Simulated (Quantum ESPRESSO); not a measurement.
## CsHgF3 (changed cell): field gradients at the nuclei

```yaml
crystal:
  lattice:
    - [4.64140, 0.00000, 0.00000]
    - [0.00000, 4.64140, 0.00000]
    - [0.00000, 0.00000, 4.50354]
  atoms:
    - { symbol: Cs, position: [0.00000, 0.00000, 0.00000] }
    - { symbol: Hg, position: [0.50000, 0.50000, 0.50000] }
    - { symbol: F, position: [0.00000, 0.50000, 0.50000] }
    - { symbol: F, position: [0.50000, 0.00000, 0.50000] }
    - { symbol: F, position: [0.50000, 0.50000, 0.00000] }
```
The cell was made here from a computed Materials Project entry: strained by -2 % along the cube axis and by +1 % across it, atoms relaxed (PBE without dispersion, pw.x of a modified build of Quantum ESPRESSO, symmetry kept). The parent is CsHgF3 in Pm-3m; whether this form has been observed was not checked. Stability against distortions was not tested.

Convention: |Vzz| is the largest principal value, η_Q = (Vxx − Vyy)/Vzz, |C_Q| = |eQVzz/h|. Cores are frozen. Against all-electron runs on small test molecules, this scheme's |Vzz| missed by −6 to +4 % (−29 % in KF) on F. Cs, Hg had no test against all-electron runs. Spin–orbit coupling is left out, a limit on Cs, Hg.

Quadrupole moments taken as inputs (sizes, barn, from the tables of PySCF and pymatgen): ¹³³Cs 0.00343, ²⁰¹Hg 0.387.

Problem. What do the calculations give at each independent site (field gradients by the PAW reconstruction of the field gradient on a scalar-relativistic PBE ground state (Quantum ESPRESSO, JTH datasets), 22.5 Ha, k-mesh 5×5×5 through Γ)?

Solution. 
```tsv
site	site symmetry	Vzz (a.u.)	η_Q	∣C_Q∣ (MHz)
Cs (atom 1)	4/mmm	-0.038	0.00	0.031 (¹³³Cs)
Hg (atom 2)	4/mmm	-0.544	0.00	49.4 (²⁰¹Hg)
F1 (atoms 3, 4)	mmm	1.306	0.01	–
F2 (atom 5)	4/mmm	1.464	0.00	–
```
